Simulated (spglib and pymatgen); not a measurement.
# Mn₂AsHO₅ structure problem

This cell was written in a non-standard basis with a shifted origin.

```xyz
36
Lattice="8.5330 0.0000 -6.2993 8.5330 8.7032 -6.2993 0.0000 0.0000 6.2993" Properties=species:S:1:pos:R:3 pbc="T T T"
As     8.7762     7.6145    -2.8882
As     8.8616     3.2628    -6.0378
As     4.5951     3.1897    -2.8882
As    13.0427     7.5413    -6.0378
H      8.5322     4.6771    -2.8882
H     13.3721     6.1271    -9.1875
H      0.5726     0.3255     0.2615
H      4.2657     1.7755     0.2615
Mn    12.1587     4.2533    -6.0378
Mn     9.7456     6.5509    -6.0378
Mn     7.8922     2.1993    -2.8882
Mn     6.6857     5.4021    -1.3190
Mn    14.0121     8.6049    -9.1875
Mn     2.4192     1.0505    -1.3077
Mn     6.6857     5.4021    -4.4573
Mn     2.4192     1.0505     1.8306
O     12.8669     8.5431    -4.6677
O      8.6005     6.6127    -1.5181
O     10.2507     8.4761    -2.8882
O      9.0373     2.2611    -1.1086
O      3.3808     2.1715     0.2615
O      9.0373     2.2611    -4.6677
O     12.8669     8.5431    -7.4079
O      7.6473     4.2811    -2.8882
O      3.1206     2.3281     3.4111
O      9.9905     8.6327    -6.0378
O      8.6005     6.6127    -4.2583
O      7.3871     4.1245     0.2615
O     11.8353     6.3455    -6.0378
O     14.2570     6.5231    -9.1875
O      4.7709     4.1915     2.0410
O     10.0690     4.4587    -6.0378
O      7.5688     0.1070    -2.8882
O      5.8025     1.9939    -2.8882
O      4.7709     4.1915    -1.5181
O     14.5172     6.6797    -6.0378
```

**Question.** Determine the space group and list the independent atoms.

**Answer.** Orthorhombic, point group mmm, Pearson symbol oP36; the primitive cell holds 36 atoms. Sites, in one of the equivalent choices of origin:

Space group Pnnm (No. 58); a = 8.5330 Å, b = 8.7032 Å, c = 6.2993 Å, α = β = γ = 90.00°

```
atom  site  symmetry       x       y       z
----  ----  --------  ------  ------  ------
Mn      4e       ..2  0.0000  0.0000  0.2491
Mn      4g       ..m  0.1414  0.6320  0.0000
H       4g       ..m  0.7836  0.0833  0.0000
As      4g       ..m  0.2450  0.2542  0.0000
O       4g       ..m  0.1127  0.8712  0.0000
O       4g       ..m  0.4178  0.3532  0.0000
O       4g       ..m  0.1035  0.3916  0.0000
O       8h         1  0.2244  0.1391  0.2175
```

Coordinates from mp-1202591 of the Materials Project (computed, not measured). Worked out with spglib and pymatgen to 0.01 Å.
